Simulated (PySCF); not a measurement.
Gas-phase reaction: SiH2(NH2)2 = 2 NH + H2 + SiH2

Method: PySCF energies (xtb for GFN2) plus ideal-gas RRHO corrections (1 bar). † marks an energy on the PBE0/def2-TZVP geometry and frequencies; other levels use their own. MP2 and CCSD(T) freeze the core. Open shells (unrestricted): NH (multiplicity 3); the rest are closed-shell singlets. GFN2 has no spin-polarisation term. SiH2(NH2)2: computed as isolated molecules; such fragments, hydroxides, amides, oligomers or adducts are transient or little studied in the gas. MP2 isn't extrapolated to the basis-set limit. CCSD(T) isn't extrapolated to the basis-set limit.

```tsv
level	ΔH°(298 K), kJ
CCSD(T)/def2-TZVPP†	[?]
GFN2-xTB	1521
M06-2X/def2-TZVP†	1136
MP2/def2-SVP†	[?]
MP2/def2-TZVPP†	1175
PBE/def2-SVP	1138
ωB97M-V/def2-TZVP†	[?]
ωB97X-V/def2-TZVP†	[?]
```

Question: Some entries are withheld; supply them.

Answer: 
- CCSD(T)/def2-TZVPP†, ΔH°(298 K), kJ: 1091
- MP2/def2-SVP†, ΔH°(298 K), kJ: 1100
- ωB97M-V/def2-TZVP†, ΔH°(298 K), kJ: 1130
- ωB97X-V/def2-TZVP†, ΔH°(298 K), kJ: 1142
